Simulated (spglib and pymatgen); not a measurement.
An unreduced description of a crystal follows.

```xyz
12
Lattice="4.9986 3.6964 0.0000 0.0000 3.6964 -7.0606 -4.9986 0.0000 0.0000" Properties=species:S:1:pos:R:3 pbc="T T T"
Co    -1.2292     4.2900    -4.6671
Co    -0.8543     2.4419    -1.6984
Co     1.2701     4.2900    -5.2287
Co     1.6450     2.4419    -1.1368
Ni    -1.8950     0.5937    -0.1095
Ni    -0.1884     6.1382    -6.2559
Ni     0.6043     4.2900    -2.7256
Ni    -2.6878     2.4419    -3.6398
Si     2.9197     4.2900    -2.4101
Si     2.4948     6.1382    -5.9405
Si     0.4204     0.5937    -0.4250
Si    -0.0045     2.4419    -3.9553
```

### Question
Reduce this cell to its standard setting and name the space group.

### Answer
Orthorhombic, point group mmm, Pearson symbol oP12; the primitive cell holds 12 atoms. Sites, in one of the equivalent choices of origin:

Space group Pnma (No. 62); a = 4.999 Å, b = 3.696 Å, c = 7.061 Å, α = β = γ = 90.00°

```json
[
 {"atom": "Co", "site": "4c", "symmetry": ".m.", "x": "0.0375", "y": "0.2500", "z": "0.2898"},
 {"atom": "Si", "site": "4c", "symmetry": ".m.", "x": "0.2075", "y": "0.2500", "z": "0.6094"},
 {"atom": "Ni", "site": "4c", "symmetry": ".m.", "x": "0.1707", "y": "0.2500", "z": "0.9353"}
]
```

The structure is the DFT-relaxed one (GGA, GGA+U or r2SCAN) of Materials Project entry mp-1102115. Worked out with spglib and pymatgen to 0.01 Å.
